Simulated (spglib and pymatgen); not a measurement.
**Yb(SiAu)$_{2}$ in I4/mmm**

```cif
data_Au4Si4Yb2
_chemical_formula_sum 'Yb2 Si4 Au4'
_space_group_name_H-M_alt 'I4/mmm'
_space_group_IT_number 139
_space_group_name_Hall '-I 4 2'
_cell_length_a 4.36820
_cell_length_b 4.36820
_cell_length_c 10.01057
_cell_angle_alpha 90.000
_cell_angle_beta 90.000
_cell_angle_gamma 90.000
loop_
_atom_site_label
_atom_site_type_symbol
_atom_site_symmetry_multiplicity
_atom_site_Wyckoff_symbol
_atom_site_fract_x
_atom_site_fract_y
_atom_site_fract_z
_atom_site_occupancy
Yb1 Yb 2 a 0.00000 0.00000 0.00000 1
Si1 Si 4 e 0.00000 0.00000 0.38500 1
Au1 Au 4 d 0.00000 0.50000 0.25000 1
```

Task: Describe the stacking of atomic layers parallel to (001) and the surface mesh of an ideal cut.

Result: Surface mesh 4.368 Å × 4.368 Å, angle 90.0°, area 19.08 Å². The stacking repeats (up to a lateral shift) every 5.005 Å. Layers (atoms within 0.1 Å grouped), per mesh:

| layer | height (Å) | atoms | gap to next (Å) |
|---|---|---|---|
| 1 | 0.00 | Au2 | 1.35 |
| 2 | 1.35 | Si | 1.15 |
| 3 | 2.50 | Yb | 1.15 |
| 4 | 3.65 | Si | 1.35 |

Coordinates from mp-16251 of the Materials Project (computed, not measured). Analysis: spglib and pymatgen, 0.01 Å.
